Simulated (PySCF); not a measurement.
2,3-dichlorobuta-1,3-diene (C₄H₄Cl₂), SMILES C=C(Cl)C(=C)Cl.

Coordinates come from a B3LYP-D3(BJ)/def2-SVP optimisation. The values are those of a single conformer.

Computed with TDA-B3LYP/def2-SVPD run with PySCF.

Vertical excitations. Gas-phase values at a fixed geometry. State labels are in the subgroup C2h.

| state | symmetry | energy (eV) | λ (nm) | f | main pairs |
|---|---|---|---|---|---|
| S1 | Ag | 5.46 | 227 | 0.000 | HOMO−1→LUMO 93 % |
| S2 | Au | 5.66 | 219 | 0.000 | HOMO→LUMO+1 95 % |
| S3 | Bu | 5.70 | 217 | 0.514 | HOMO→LUMO 87 % |
| S4 | Au | 5.74 | 216 | 0.000 | HOMO−2→LUMO 96 % |
| S5 | Bg | 6.36 | 195 | 0.000 | HOMO−3→LUMO 84 % |
| S6 | Bg | 6.41 | 193 | 0.000 | HOMO−1→LUMO+1 54 %, HOMO→LUMO+2 24 %, HOMO−3→LUMO 15 % |
| S7 | Bg | 6.65 | 186 | 0.000 | HOMO→LUMO+2 67 %, HOMO−1→LUMO+1 32 % |
| S8 | Bg | 6.97 | 178 | 0.000 | HOMO→LUMO+3 93 % |
| S9 | Bu | 7.11 | 174 | 0.174 | HOMO−4→LUMO 90 % |
| S10 | Bu | 7.25 | 171 | 0.006 | HOMO−2→LUMO+1 96 % |
| T1 | Bu | 3.08 | 402 | 0 | HOMO→LUMO 95 % |
| T2 | Ag | 4.30 | 288 | 0 | HOMO−1→LUMO 84 % |
| T3 | Au | 5.41 | 229 | 0 | HOMO→LUMO+1 94 % |
| T4 | Au | 5.64 | 220 | 0 | HOMO−2→LUMO 99 % |
Triplets are in the Tamm–Dancoff approximation.
